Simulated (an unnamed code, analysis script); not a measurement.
**MnBr2: bilinear and biquadratic exchange by hand**

Does a Heisenberg term describe MnBr2? Work out the constants by hand from 90° and 180°, and test them at other angles.

Main program and level: unnamed code; LDA with U = 5.2 eV on Mn d (ortho-atomic projectors), PAW set soft_1 (files made for PBE).

### Step 1. The structure

The structure is trigonal, space group R-3m (No. 166). Conventional cell: a = 3.875 Å, b = 3.875 Å, c = 19.810 Å, α = 90.00°, β = 90.00°, γ = 120.00°. Nearest to Mn lie 6 Br at 2.70 Å. Nearest to Br lie 3 Mn at 2.70 Å. Farther neighbours and most contacts between anions are not listed.

The cell comes from the Materials Project, a database of computed structures, and the real compound, where it exists, may take another one.

The cell of this run holds 6 atoms, 2 of them with a starting moment; values «a cell» refer to the cell of the run in question.

### Step 2. One of the runs

File input.yaml:

```yaml
crystal:
  lattice:
    - [1.9372502327, 1.1184719433, 6.6032031419]
    - [-1.9372502327, 1.1184719433, 6.6032031419]
    - [0.0, -4.4738877734, 13.2064062838]
  atoms:
    - { symbol: Mn, position: [0.0, 0.0, 0.0], spin: 4.55, spin_axis: [0.0, 0.0, 1.0] }
    - { symbol: Mn, position: [0.0, 0.0, 0.5], spin: 4.55, spin_axis: [0.0, 0.0, -1.0] }
    - { symbol: Br, position: [0.74260904, 0.74260904, 0.37130452] }
    - { symbol: Br, position: [0.74260904, 0.74260904, 0.87130452] }
    - { symbol: Br, position: [0.25739096, 0.25739096, 0.12869548] }
    - { symbol: Br, position: [0.25739096, 0.25739096, 0.62869548] }
kpoints:
  mp_grid: { grid: [5, 5, 3] }
hamiltonian:
  xc: lda
  hubbard:
    projectors: ortho-atomic
    sites: [{ species: Mn, l: d, u_eff: 5.2 }]
  pseudopotentials: { kind: paw, paw: { folder: soft_1 }, xc_functional: pbe }
scf:
  occupations: { method: fermi_dirac, width: 0.1 }
  max_iter: 120
  convergence: { dr2_threshold: 1.0e-08 }
basis:
  ecutwfc: 420.0
magnetization:
  noncollinear: true
magnetic_configurations:
  lock: { kind: ray, floor_fraction: 0.5 }
  seed: cold
  angular_fan:
    site: 1
    rotation_axis: [0, 1, 0]
    angles_deg: [0, 30, 60, 90, 135, 180]
checkpoint:
  read: start
```

Started as:

```bash
$ dft run input.yaml --threads 4 --pin off --max-ram 8192MiB --backend cpu --events-out ev --progress --plain --runs-dir out
```

Numbers of over 12 decimals in the logs are rounded to 6 here.

Output:

```text
[...]
fan1.90                  converged     -18459.3762193                    -2.793     3.03e-4       6.06e-4      0    0     2
  fan1.135                 converged     -18459.3781566                    -4.731     2.11e-4       4.22e-4      0    0     2
  fan1.180                 converged     -18459.3789497                    -5.524    1.19e-15      2.38e-15      0    0     4
  no lower state was looked for behind 7 of the runs: none is made under a magnetisation constraint held to the close
[key lines of the parts left out:]
SCF converged after 6 iterations
Magnetization: |M| = 0.0000 μB,  M = (-0.0000, +0.0000, -0.0000) μB
Free energy (F): -18459.373426 eV
Fermi energy:    5.041533 eV
```

Run time: 3.7 min. Hardware: 4 threads of Arm Neoverse V2, shared host; peak memory 1.5 GiB; 15 min of CPU time.

### Step 3. The energies

The batch turns atom 1 of the input (counted from 0, Mn) about y, from the antiferromagnetic reference. Energies are those of the cell, corrected to the locked directions.

| angle θ (°) | E (meV) | turned moment (μB) |
| --- | --- | --- |
| 0 | 0.00 | 4.552 |
| 30 | -0.38 | 4.552 |
| 60 | ? | 4.554 |
| 90 | -2.79 | 4.556 |
| 135 | -4.73 | 4.558 |
| 180 | -5.52 | 4.559 |

Wanted: E at 60°.

### Step 4. Two constants

A bilinear term goes as cos θ and a biquadratic one as cos²θ, so E(θ) = A (1 − cos θ) + B sin²θ. At 180° the sine vanishes: A = E(180°)/2 = -5.52/2 = -2.760 meV. At 90°, E = A + B, so B = -2.79 − (-2.760) = -0.030 meV.

| θ (°) | from A and B (meV) | computed (meV) |
| --- | --- | --- |
| 30 | -0.38 | -0.38 |
| 135 | -4.73 | -4.73 |

At 60°: -2.760 × 0.5000 + (-0.030) × 0.7500 = -1.402 meV.

### Step 5. Outcome

- A: -2.76 meV
- B: -0.0300 meV
- predicted at 60°: -1.40 meV
- computed at 60°: -1.4 meV

In words: The two constants predict -1.402 meV, and the batch gave -1.4 meV. |B| is 1.1 % of |A|, so a Heisenberg term carries nearly all. A < 0: the reversed state lies lower than the reference. With two magnetic atoms a cell and E = −Σ J e·e over ordered pairs, A = 2 s J_sum with s = -1 for the reference, so the couplings of one atom to all images of the other sum to 1.38 meV. Couplings of the turned atom to its own images don't enter, and spin–orbit coupling is switched off. The collinear run carried on was not the lowest order.

[Logs and program files are shortened in this print: banners, set-up blocks, solver, clock and traceback lines can be left out without a mark of their own.]

[Logs are printed without paths, hosts, clocks, repeated set-up lines and the standing remarks that a program may print on its own settings, such as how far it seeks lower states.]

[Hosts, paths, dates, database ids (printed as entryN), source tags and the programs' standing remarks are cut or masked in the printed files.]
